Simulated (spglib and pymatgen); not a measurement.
## DyZnGa: a form to analyse

```cif
data_Dy2Ga2Zn2
_chemical_formula_sum 'Dy2 Zn2 Ga2'
_space_group_name_H-M_alt 'P63/mmc'
_space_group_IT_number 194
_space_group_name_Hall '-P 6c 2c'
_cell_length_a 4.35429
_cell_length_b 4.35429
_cell_length_c 7.24542
_cell_angle_alpha 90.000
_cell_angle_beta 90.000
_cell_angle_gamma 120.000
loop_
_atom_site_label
_atom_site_type_symbol
_atom_site_symmetry_multiplicity
_atom_site_Wyckoff_symbol
_atom_site_fract_x
_atom_site_fract_y
_atom_site_fract_z
_atom_site_occupancy
Dy1 Dy 2 a 0.00000 0.00000 0.00000 1
Zn1 Zn 2 d 0.66667 0.33333 0.25000 1
Ga1 Ga 2 c 0.33333 0.66667 0.25000 1
```

Question: Compute the powder pattern for Co Kα radiation (λ = 1.79026 Å).

Answer: Simulated powder pattern, Co Kα, λ = 1.79026 Å (kinematic, ideal powder, no thermal factors, no anomalous dispersion; the 30 strongest lines at most, above 1 %, up to 2θ = 90°):

```tsv
2θ (°)	d (Å)	I/Imax (%)	hkl
27.46	3.771	18	(1 0 -1 0)
40.08	2.612	100	(1 0 -1 2)
48.55	2.177	50	(1 1 -2 0)
56.69	1.885	2.8	(2 0 -2 0)
59.23	1.811	9.3	(0004)
64.72	1.673	25	(2 0 -2 2)
66.49	1.633	3.6	(1 0 -1 4)
77.81	1.425	2.4	(2 1 -3 0)
80.01	1.392	24	(1 1 -2 4)
84.89	1.326	25	(2 1 -3 2)
86.51	1.306	1.9	(2 0 -2 4)
```

Coordinates from mp-1018682 of the Materials Project (computed, not measured). Worked out with spglib and pymatgen to 0.01 Å.
